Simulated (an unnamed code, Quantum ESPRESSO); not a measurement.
# Mode couplings of ZrZn in the Bh ordering in a second program, part 3 of 5

Each step names its level of theory.

So far, highest frequency, solved or plainly interpolated (cm⁻¹): step 4 (second program, linear response: Gaussian smearing of 0.2 eV) 212. The relaxed cell has a = 2.885, c = 4.876 Å (conventional setting).

The structure was built from a prototype and need not be the compound's stable phase.

## (5) Ground state with pw.x

Level of this step: DFT LDA, scalar-relativistic, plane waves, GBRV ultrasoft pseudopotentials (Quantum ESPRESSO).

ph.x needs a tightly converged ground state on the same k mesh; the cell is that of the step before.

pw.in

```
&control
   calculation = 'scf'
   prefix = 'x'
   outdir = './tmp'
   pseudo_dir = './pseudo'
   tprnfor = .true.
   tstress = .true.
/
&system
   ibrav = 4
   celldm(1) = 5.45126584
   celldm(3) = 1.69021205
   nat = 2
   ntyp = 2
   ecutwfc = 35.0
   ecutrho = 280.0
   occupations = 'smearing'
   smearing = 'gaussian'
   degauss = 0.01469973
   nbnd = 26
/
&electrons
   conv_thr = 1.0d-11
   mixing_beta = 0.5
/
ATOMIC_SPECIES
 Zn     65.3800  Zn.upf
 Zr     91.2240  Zr.upf
ATOMIC_POSITIONS crystal
 Zn     0.333333333   0.666666667   0.250000000
 Zr     0.666666667   0.333333333   0.750000000
K_POINTS automatic
 8 8 4 0 0 0
```

Started as:

```bash
OMP_NUM_THREADS=1 mpirun -n 4 pw.x -nk 4 -in pw.in > pw.x.log
```

What it wrote:

```text
[banner, memory and clock lines left out]
Program PWSCF v.7.5

     G-vector sticks info

     bravais-lattice index     =            4
     lattice parameter (alat)  =       5.4513  a.u.
     unit-cell volume          =     237.1177 (a.u.)^3
     number of atoms/cell      =            2
     number of atomic types    =            2
     number of electrons       =        32.00
     number of Kohn-Sham states=           26
     kinetic-energy cutoff     =      35.0000  Ry
     charge density cutoff     =     280.0000  Ry
     scf convergence threshold =      1.0E-11
     mixing beta               =       0.5000
     number of iterations used =            8  plain     mixing
     Exchange-correlation= SLA  PZ   NOGX NOGC
                           (   1   1   0   0   0   0   0)

     celldm(1)=   5.451266  celldm(2)=   0.000000  celldm(3)=   1.690212
     celldm(4)=   0.000000  celldm(5)=   0.000000  celldm(6)=   0.000000

     crystal axes: (cart. coord. in units of alat)
               a(1) = (   1.000000   0.000000   0.000000 )
               a(2) = (  -0.500000   0.866025   0.000000 )
               a(3) = (   0.000000   0.000000   1.690212 )

     reciprocal axes: (cart. coord. in units 2 pi/alat)
               b(1) = (  1.000000  0.577350 -0.000000 )
               b(2) = (  0.000000  1.154701  0.000000 )
               b(3) = (  0.000000 -0.000000  0.591642 )

     PseudoPot. # 1 for Zn read from file:
     ./pseudo/Zn.upf
     Pseudo is Ultrasoft, Zval = 20.0
     Using radial grid of  943 points,  6 beta functions with:
                l(1) =   0
                l(2) =   0
                l(3) =   1
                l(4) =   1
                l(5) =   2
                l(6) =   2
     Q(r) pseudized with  8 coefficients,  rinner =    1.100   1.100   1.100
                                                       1.100   1.100

     PseudoPot. # 2 for Zr read from file:
     ./pseudo/Zr.upf
     Pseudo is Ultrasoft + core correction, Zval = 12.0
     Using radial grid of  887 points,  6 beta functions with:
                l(1) =   0
                l(2) =   0
                l(3) =   1
                l(4) =   1
                l(5) =   2
                l(6) =   2
     Q(r) pseudized with  6 coefficients,  rinner =    1.200   1.200   1.200
                                                       1.200   1.200

     atomic species   valence    mass     pseudopotential
     Zn               20.00    65.38000     Zn( 1.00)
     Zr               12.00    91.22400     Zr( 1.00)

     12 Sym. Ops. (no inversion) found ( 6 have fractional translation)

   Cartesian axes

     site n.     atom                  positions (alat units)
         1        Zn     tau(   1) = (  -0.0000000   0.5773503   0.4225530  )
         2        Zr     tau(   2) = (   0.5000000   0.2886751   1.2676590  )

     number of k points=    30  Gaussian smearing, width (Ry)=  0.0147
                       cart. coord. in units 2pi/alat
        k(    1) = (   0.0000000   0.0000000   0.0000000), wk =   0.0078125
        k(    2) = (   0.0000000   0.0000000   0.1479104), wk =   0.0156250
        k(    3) = (   0.0000000   0.0000000  -0.2958209), wk =   0.0078125
        k(    4) = (   0.0000000   0.1443376   0.0000000), wk =   0.0468750
        k(    5) = (   0.0000000   0.1443376   0.1479104), wk =   0.0937500
        k(    6) = (   0.0000000   0.1443376  -0.2958209), wk =   0.0468750
        k(    7) = (   0.0000000   0.2886751   0.0000000), wk =   0.0468750
        k(    8) = (   0.0000000   0.2886751   0.1479104), wk =   0.0937500
        k(    9) = (   0.0000000   0.2886751  -0.2958209), wk =   0.0468750
        k(   10) = (   0.0000000   0.4330127   0.0000000), wk =   0.0468750
        k(   11) = (   0.0000000   0.4330127   0.1479104), wk =   0.0937500
        k(   12) = (   0.0000000   0.4330127  -0.2958209), wk =   0.0468750
        k(   13) = (   0.0000000  -0.5773503   0.0000000), wk =   0.0234375
        k(   14) = (   0.0000000  -0.5773503   0.1479104), wk =   0.0468750
        k(   15) = (   0.0000000  -0.5773503  -0.2958209), wk =   0.0234375
        k(   16) = (   0.1250000   0.2165064   0.0000000), wk =   0.0468750
[...]
k(   23) = (   0.1250000   0.5051815   0.1479104), wk =   0.1875000
        k(   24) = (   0.1250000   0.5051815  -0.2958209), wk =   0.0937500
        k(   25) = (   0.2500000   0.4330127   0.0000000), wk =   0.0468750
        k(   26) = (   0.2500000   0.4330127   0.1479104), wk =   0.0937500
        k(   27) = (   0.2500000   0.4330127  -0.2958209), wk =   0.0468750
        k(   28) = (   0.2500000   0.5773503   0.0000000), wk =   0.0468750
        k(   29) = (   0.2500000   0.5773503   0.1479104), wk =   0.0937500
        k(   30) = (   0.2500000   0.5773503  -0.2958209), wk =   0.0468750

     Dense  grid:    18811 G-vectors     FFT dimensions: (  30,  30,  50)

     Smooth grid:     6593 G-vectors     FFT dimensions: (  24,  24,  36)

     Initial potential from superposition of free atoms

     starting charge      31.9981, renormalised to      32.0000

     negative rho (up, down):  6.116E-02 0.000E+00
     Starting wfcs are   26 randomized atomic wfcs

     Self-consistent Calculation

     iteration #  1     ecut=    35.00 Ry     beta= 0.50
     Davidson diagonalization with overlap
     ethr =  1.00E-02,  avg # of iterations =  5.1

     negative rho (up, down):  6.102E-02 0.000E+00

     total energy              =    -560.30678133 Ry
     estimated scf accuracy    <       0.46204917 Ry

     iteration #  2     ecut=    35.00 Ry     beta= 0.50
     Davidson diagonalization with overlap
     ethr =  1.44E-03,  avg # of iterations =  2.7

     negative rho (up, down):  6.117E-02 0.000E+00

     total energy              =    -560.42742515 Ry
     estimated scf accuracy    <       0.75394767 Ry

     iteration #  3     ecut=    35.00 Ry     beta= 0.50
     Davidson diagonalization with overlap
     ethr =  1.44E-03,  avg # of iterations =  1.9

     negative rho (up, down):  6.143E-02 0.000E+00

     total energy              =    -560.53931768 Ry
     estimated scf accuracy    <       0.00418135 Ry

     iteration #  4     ecut=    35.00 Ry     beta= 0.50
     Davidson diagonalization with overlap
     ethr =  1.31E-05,  avg # of iterations =  3.7

     negative rho (up, down):  6.153E-02 0.000E+00

     total energy              =    -560.54061417 Ry
     estimated scf accuracy    <       0.00117640 Ry

     iteration #  5     ecut=    35.00 Ry     beta= 0.50
     Davidson diagonalization with overlap
     ethr =  3.68E-06,  avg # of iterations =  2.2

     negative rho (up, down):  6.161E-02 0.000E+00

     total energy              =    -560.54065549 Ry
     estimated scf accuracy    <       0.00016193 Ry

     iteration #  6     ecut=    35.00 Ry     beta= 0.50
     Davidson diagonalization with overlap
     ethr =  5.06E-07,  avg # of iterations =  2.0

     negative rho (up, down):  6.162E-02 0.000E+00

     total energy              =    -560.54069263 Ry
     estimated scf accuracy    <       0.00001607 Ry

     iteration #  7     ecut=    35.00 Ry     beta= 0.50
     Davidson diagonalization with overlap
     ethr =  5.02E-08,  avg # of iterations =  2.0

     negative rho (up, down):  6.161E-02 0.000E+00

     total energy              =    -560.54069481 Ry
     estimated scf accuracy    <       0.00000011 Ry

     iteration #  8     ecut=    35.00 Ry     beta= 0.50
     Davidson diagonalization with overlap
     ethr =  3.28E-10,  avg # of iterations =  2.1

     negative rho (up, down):  6.161E-02 0.000E+00

     total energy              =    -560.54069485 Ry
     estimated scf accuracy    <       0.00000007 Ry

     iteration #  9     ecut=    35.00 Ry     beta= 0.50
     Davidson diagonalization with overlap
     ethr =  2.12E-10,  avg # of iterations =  2.0

     negative rho (up, down):  6.161E-02 0.000E+00

     total energy              =    -560.54069486 Ry
     estimated scf accuracy    <          1.6E-09 Ry

     iteration # 10     ecut=    35.00 Ry     beta= 0.50
     Davidson diagonalization with overlap
     ethr =  5.11E-12,  avg # of iterations =  2.0

     negative rho (up, down):  6.161E-02 0.000E+00

     total energy              =    -560.54069486 Ry
     estimated scf accuracy    <          1.9E-11 Ry

     iteration # 11     ecut=    35.00 Ry     beta= 0.50
     Davidson diagonalization with overlap
     ethr =  1.00E-13,  avg # of iterations =  2.3

     negative rho (up, down):  6.161E-02 0.000E+00

     End of self-consistent calculation

          k = 0.0000 0.0000 0.0000 (   809 PWs)   bands (ev):

  -110.4772 -65.0825 -65.0825 -65.0647 -33.5418 -11.7203 -10.6604 -10.6604
     6.4844   7.4820   7.6636   7.6636   7.9338   7.9338  12.1378  14.2487
    16.2537  16.2537  19.6907  19.6907  20.9414  26.8954  29.5194  29.9378
    29.9378  32.8702

          k = 0.0000 0.0000 0.1479 (   821 PWs)   bands (ev):

  -110.4775 -65.0830 -65.0830 -65.0677 -33.5416 -11.7300 -10.6603 -10.6603
     6.8089   7.6604   7.6604   7.6661   7.9328   7.9328  11.2993  13.9048
    16.2842  16.2842  19.6428  19.6428  22.1592  26.8836  28.9410  29.5812
    29.5812  32.8353

          k = 0.0000 0.0000-0.2958 (   822 PWs)   bands (ev):

  -110.4775 -65.0838 -65.0838 -65.0664 -33.5414 -11.7396 -10.6603 -10.6603
     7.0525   7.6566   7.6566   7.9334   7.9334   8.2633  10.0950  13.7370
    16.3156  16.3156  19.5944  19.5944  23.2943  26.8324  29.0921  29.2310
    29.2310  32.0926

          k = 0.0000 0.1443 0.0000 (   815 PWs)   bands (ev):

  -110.4773 -65.0837 -65.0829 -65.0671 -33.4966 -11.6731 -10.9559 -10.7245
     6.8767   7.5646   7.6381   7.7326   7.8614   7.9174  12.7256  14.0534
    15.6414  16.8371  19.4725  19.7414  21.0204  26.4688  28.2264  28.4830
    30.1537  30.9921

          k = 0.0000 0.1443 0.1479 (   818 PWs)   bands (ev):

  -110.4773 -65.0835 -65.0833 -65.0678 -33.4965 -11.6818 -10.9555 -10.7245
     7.1112   7.6289   7.7298   7.7338   7.9195   7.9196  11.8076  14.1205
    15.6751  16.8685  18.7932  19.3828  22.9448  26.6661  28.4097  28.5128
    28.8661  31.4072

          k = 0.0000 0.1443-0.2958 (   820 PWs)   bands (ev):

  -110.4773 -65.0837 -65.0836 -65.0675 -33.4963 -11.6904 -10.9552 -10.7245
[...]
28.9021  30.3556

          k = 0.0000 0.2887 0.0000 (   823 PWs)   bands (ev):

[...]
29.6219  32.2067

          k = 0.0000 0.2887 0.1479 (   828 PWs)   bands (ev):

[...]
29.7365  31.9408

          k = 0.0000 0.2887-0.2958 (   832 PWs)   bands (ev):

[...]
29.0492  30.0480

          k = 0.0000 0.4330 0.0000 (   827 PWs)   bands (ev):

[...]
29.3140  30.5382

          k = 0.0000 0.4330 0.1479 (   835 PWs)   bands (ev):

[...]
27.9646  31.3533

          k = 0.0000 0.4330-0.2958 (   842 PWs)   bands (ev):

[...]
28.5619  30.5208

          k = 0.0000-0.5774 0.0000 (   834 PWs)   bands (ev):

[...]
29.1427  29.2348

          k = 0.0000-0.5774 0.1479 (   834 PWs)   bands (ev):

[...]
27.0705  29.7160

          k = 0.0000-0.5774-0.2958 (   820 PWs)   bands (ev):

[...]
k = 0.1250 0.2165 0.0000 (   819 PWs)   bands (ev):

[...]
k = 0.1250 0.2165 0.1479 (   823 PWs)   bands (ev):

[...]
k = 0.1250 0.2165-0.2958 (   824 PWs)   bands (ev):

[...]
k = 0.1250 0.3608 0.0000 (   830 PWs)   bands (ev):

[...]
k = 0.1250 0.3608 0.1479 (   830 PWs)   bands (ev):

[...]
k = 0.1250 0.3608-0.2958 (   830 PWs)   bands (ev):

[...]
k = 0.1250 0.5052 0.0000 (   839 PWs)   bands (ev):

[...]
k = 0.1250 0.5052 0.1479 (   832 PWs)   bands (ev):

[...]
27.8923  30.4575

          k = 0.1250 0.5052-0.2958 (   830 PWs)   bands (ev):

[...]
28.1365  28.1441

          k = 0.2500 0.4330 0.0000 (   837 PWs)   bands (ev):

[...]
29.1016  29.5484

          k = 0.2500 0.4330 0.1479 (   834 PWs)   bands (ev):

[...]
28.0126  30.7801

          k = 0.2500 0.4330-0.2958 (   830 PWs)   bands (ev):

[...]
28.7451  30.6278

          k = 0.2500 0.5774 0.0000 (   841 PWs)   bands (ev):

[...]
7.5214   7.5312   7.6984   7.8023   7.8326  13.2537  13.5794  14.0231
    14.6565  15.5476  18.2291  18.5316  21.7514  24.1624  26.6978  27.4042
    27.5719  28.8591

          k = 0.2500 0.5774 0.1479 (   827 PWs)   bands (ev):

  -110.4767 -65.0922 -65.0894 -65.0660 -33.1899 -12.1878 -11.6965 -11.3557
     7.5092   7.5674   7.6778   7.7749   7.8402  12.6863  13.5258  14.4770
    15.2051  15.4635  18.7035  19.5396  19.9241  24.0592  24.7185  26.4428
    29.5733  29.9973

          k = 0.2500 0.5774-0.2958 (   820 PWs)   bands (ev):

  -110.4766 -65.0913 -65.0889 -65.0658 -33.1899 -12.1869 -11.6961 -11.3579
     7.5225   7.5565   7.6919   7.7328   7.8491  12.3077  13.7725  14.1237
    15.8603  16.4092  17.4488  19.7481  21.3850  22.1120  24.5868  24.9136
    30.2595  31.2232

     the Fermi energy is    14.7622 ev

!    total energy              =    -560.54069486 Ry
     estimated scf accuracy    <          9.8E-12 Ry
     smearing contrib. (-TS)   =      -0.00161267 Ry
     internal energy E=F+TS    =    -560.53908219 Ry

     The total energy is F=E-TS. E is the sum of the following terms:
     one-electron contribution =    -414.44538427 Ry
     hartree contribution      =     220.87254763 Ry
     xc contribution           =     -59.34223760 Ry
     ewald contribution        =    -307.62400796 Ry

     convergence has been achieved in  11 iterations

     negative rho (up, down):  6.161E-02 0.000E+00

     Forces acting on atoms (cartesian axes, Ry/au):

     atom    1 type  1   force =     0.00000000    0.00000000    0.00000000
     atom    2 type  2   force =     0.00000000    0.00000000    0.00000000

     Total force =     0.000000     Total SCF correction =     0.000000

     Computing stress (Cartesian axis) and pressure

     negative rho (up, down):  6.161E-02 0.000E+00
          total   stress  (Ry/bohr**3)                   (kbar)     P=      -32.22
  -0.00021056  -0.00000000   0.00000000          -30.97       -0.00        0.00
  -0.00000000  -0.00021056   0.00000000           -0.00      -30.97        0.00
   0.00000000   0.00000000  -0.00023599            0.00        0.00      -34.72

     XML data file, charge density, pseudopotentials, collected wavefunctions
```

This step gave:

| Item | Value |
| --- | --- |
| pressure | -3.222 GPa |

With these potentials, mesh and smearing the cell is at -3.2 GPa; at this low cutoff most of that is Pulay stress.

[end of part 3 of 5]

[Logs are printed without paths, hosts, clocks, repeated set-up lines and the standing remarks that a program may print on its own settings, such as how far it seeks lower states.]

[Hosts, paths, dates, database ids (printed as entryN), source tags and the programs' standing remarks are cut or masked in the printed files.]
